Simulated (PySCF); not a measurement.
Level of theory: PBE-D3(BJ)/def2-TZVP // B3LYP-D3(BJ)/def2-TZVP (PySCF). All species are isolated molecules in the gas phase. One relaxed conformer stands for a flexible species; it need not be the lowest. Excitations are Tamm–Dancoff values on a coarser integration grid. The basis has no diffuse functions, so Rydberg states are missing or too high.

Reference species (SMILES): `C(=C\C=O)/O` (O–C–C–C torsion 0°, C–C–O–H torsion 0°) (neutral, multiplicity 1).

| Item | Result |
|---|---|
| HOMO–LUMO gap | 3.14 eV |
| S1 excitation (TDA) | 3.31 eV |
| S1 oscillator strength | 0.000 |
| S1–T1 gap (TDA) | 0.42 eV |

Changed species: `C1OC=C1O` (H–O–C–C torsion 0°).

Q: Predict the effect on the HOMO–LUMO gap, S1 excitation (TDA), S1 oscillator strength and S1–T1 gap (TDA).

A: the HOMO–LUMO gap rises by 1.18 eV, to 4.32 eV; the S1 excitation (TDA) rises by 1.08 eV, to 4.39 eV; the S1 oscillator strength hardly moves; the S1–T1 gap (TDA) increases by 0.09 eV, to 0.51 eV.
